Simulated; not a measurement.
Input and output of a self-consistent single point for CaO (I4mm, 2 atoms in the cell) (unnamed code).

Computed with PBE (plane waves, PAW; the unnamed code).

The change in words: 1 x 1 x 1 supercell, one Ca atom moved by 0.02 angstrom along z. Reference geometry:
```xyz
2
Lattice="0.0000 2.4122 2.4122 2.4122 0.0000 2.4122 2.4122 2.4122 0.0000" Properties=species:S:1:pos:R:3 pbc="T T T"
Ca     0.0000     0.0000     0.0000
O      2.4122     2.4122     2.4122
```

Reference input (self-consistent single point, DFT, PBE, plane waves, default PAW files): basis.ecutwfc = 420 eV; kpoints.mp_grid.grid = 9 9 9; hamiltonian.xc = pbe; hamiltonian.pseudopotentials = {kind: paw} (the program's default PAW files); scf.occupations.method = fermi_dirac; scf.occupations.width = 0.02 eV. This run's input differs from it in these lines:

```diff
@@ -7,3 +7,3 @@
   atoms:
-    - { symbol: Ca, position_ang: [0.000000, 0.000000, 0.000000] }
+    - { symbol: Ca, position_ang: [0.000000, 0.000000, 0.020002] }
     - { symbol: O, position_ang: [2.412215, 2.412215, 2.412215] }
```

Log, with long lists cut:

```
SCF iter   1: F=—  HF=-2387.722135 eV  |F-HF|=—  |Δ(HF+E_count)|=         —  Δρ=1.15e-3  dr2=3.04e-4  ethr=1.77e-3  ⟨swp⟩=7.4  Hψ=6461  notcnv=0
all-band conjugate gradients solve this SCF's bands
preconditioner: auto → none
SCF iter   2: F=—  HF=-2387.722324 eV  |F-HF|=—  |Δ(HF+E_count)|=   1.89e-4  Δρ=2.10e-3  dr2=1.18e-3  ethr=1.90e-6  ⟨swp⟩=2.1  Hψ=2282  notcnv=0
   [... lines left out ...]
SCF iter   5: F=—  HF=-2387.722136 eV  |F-HF|=—  |Δ(HF+E_count)|=   2.27e-5  Δρ=1.21e-4  dr2=4.25e-6  ethr=4.27e-8  ⟨swp⟩=1.0  Hψ=900  notcnv=0
SCF iter   6: F=—  HF=-2387.722135 eV  |F-HF|=—  |Δ(HF+E_count)|=   7.76e-7  Δρ=5.63e-5  dr2=9.17e-7  ethr=2.66e-8  ⟨swp⟩=1.3  Hψ=919  notcnv=0
SCF iter   7: F=—  HF=-2387.722135 eV  |F-HF|=—  |Δ(HF+E_count)|=   1.87e-7  Δρ=1.89e-5  dr2=1.03e-7  ethr=5.73e-9  ⟨swp⟩=2.0  Hψ=1004  notcnv=0
SCF iter   8: F=-2387.722135 eV  HF=-2387.722135 eV  |F-HF|=7.90e-9  |Δ(HF+E_count)|=   2.14e-8  Δρ=5.69e-6  dr2=9.21e-9  ethr=6.25e-10  ⟨swp⟩=4.0  Hψ=2300  notcnv=0
SCF 1 converged in 8 iterations: F = -2387.722135 eV  dr2 = 9.21e-9
Free energy (F): -2387.722135 eV
Internal energy: -2387.722135 eV  (E = F + TS)
E sigma→0 (E₀):  -2387.722135 eV
Fermi energy:    9.421445 eV
--- Forces (eV/Å), atoms counted from 1 ---
  atom   1  Ca     0.00000000     0.00000000    -0.05622072
  atom   2  O      0.00000000     0.00000000     0.05622868
--- Stress (GPa, compression-positive) ---
        0.419412       0.000000       0.000000
        0.000000       0.419412       0.000000
        0.000000       0.000000       0.476289
  P = ⅓ Tr σ = 0.4384 GPa (4.384 kbar)
  The stress holds the Pulay correction. Without it, at fixed plane waves, as pw.x and ABINIT print it: P = 0.0284 GPa
```

The run converged in 8 iterations. Against the reference run the free energy hardly moves (within 1 meV/atom), the pressure moves little (0.42 to 0.44 GPa), the largest force goes from 0.000 to 0.056 eV/Å and the gap on the mesh moves little (3.713 to 3.715 eV).

The starting cell has typed, rounded lattice constants, without a prior relaxation at this level. Its lattice was rescaled by up to half a per cent. For this run, on top of that: 1 x 1 x 1 supercell, one Ca atom moved by 0.02 angstrom along z. The unnamed code's pressure includes its estimate of the finite-basis (Pulay) stress.

Keys are those of the unnamed code.
